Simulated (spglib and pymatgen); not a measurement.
Space group Pm-3m (No. 221); a = b = c = 4.240 Å, α = β = γ = 90.00°

| atom | site | symmetry | x | y | z |
|---|---|---|---|---|---|
| Dy | 1a | m-3m | 0.0000 | 0.0000 | 0.0000 |
| Ga | 3c | 4/mm.m | 0.0000 | 0.5000 | 0.5000 |

Q: Which lines does a powder of this crystal give with Co Kα radiation (λ = 1.79026 Å)?

A: Simulated powder pattern, Co Kα, λ = 1.79026 Å (kinematic, ideal powder, no thermal factors, no anomalous dispersion; the 30 strongest lines at most, above 1 %, up to 2θ = 90°):

| 2θ (°) | d (Å) | I/Imax (%) | hkl |
|---|---|---|---|
| 24.37 | 4.240 | 16 | (100) |
| 34.74 | 2.998 | 14 | (110) |
| 42.89 | 2.448 | 100 | (111) |
| 49.95 | 2.120 | 49 | (200) |
| 56.33 | 1.896 | 7.6 | (210) |
| 62.28 | 1.731 | 5.7 | (211) |
| 73.32 | 1.499 | 32 | (220) |
| 78.59 | 1.413 | 3.8 | (221)+(300) |
| 83.76 | 1.341 | 2.7 | (310) |
| 88.88 | 1.278 | 40 | (311) |

Structure: Materials Project mp-570291, relaxed with DFT. Worked out with spglib and pymatgen to 0.01 Å.
